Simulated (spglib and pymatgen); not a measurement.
**GdYCu$_{4}$ in Imm2**

Space group Imm2 (No. 44); a = 4.2942 Å, b = 6.8682 Å, c = 7.2366 Å, α = 90.00°, β = 90.00°, γ = 90.00°

| atom | site | symmetry | x | y | z |
|---|---|---|---|---|---|
| Y | 2b | mm2 | 0.5000 | 0.0000 | 0.0416 |
| Gd | 2a | mm2 | 0.0000 | 0.0000 | 0.4575 |
| Cu | 4d | m.. | 0.0000 | 0.1973 | 0.8345 |
| Cu | 4d | m.. | 0.0000 | 0.3022 | 0.1661 |

In the conventional cell, repeated periodically, the Gd atom at (0.0000, 0.0000, 0.4575) of the first cell is replaced by Sc; no atom relaxes.

Problem. What space group results, and how do the sites split?

Solution. Orthorhombic, point group mm2 (order 4, from 4), Pearson symbol oP12. Sites in one of the equivalent settings:

Space group Pmm2 (No. 25); a = 4.2942 Å, b = 6.8682 Å, c = 7.2366 Å, α = 90.00°, β = 90.00°, γ = 90.00°

| atom | site | symmetry | x | y | z |
|---|---|---|---|---|---|
| Y | 1c | mm2 | 0.5000 | 0.0000 | 0.0416 |
| Sc | 1a | mm2 | 0.0000 | 0.0000 | 0.4575 |
| Cu | 2h | m.. | 0.5000 | 0.3027 | 0.3345 |
| Cu | 2h | m.. | 0.5000 | 0.1978 | 0.6661 |
| Y | 1b | mm2 | 0.0000 | 0.5000 | 0.5416 |
| Gd | 1d | mm2 | 0.5000 | 0.5000 | 0.9575 |
| Cu | 2g | m.. | 0.0000 | 0.1973 | 0.8345 |
| Cu | 2g | m.. | 0.0000 | 0.3022 | 0.1661 |

The structure is the DFT-relaxed one (GGA, GGA+U or r2SCAN) of Materials Project entry mp-1224747. (spglib and pymatgen; tolerance 0.01 Å.)
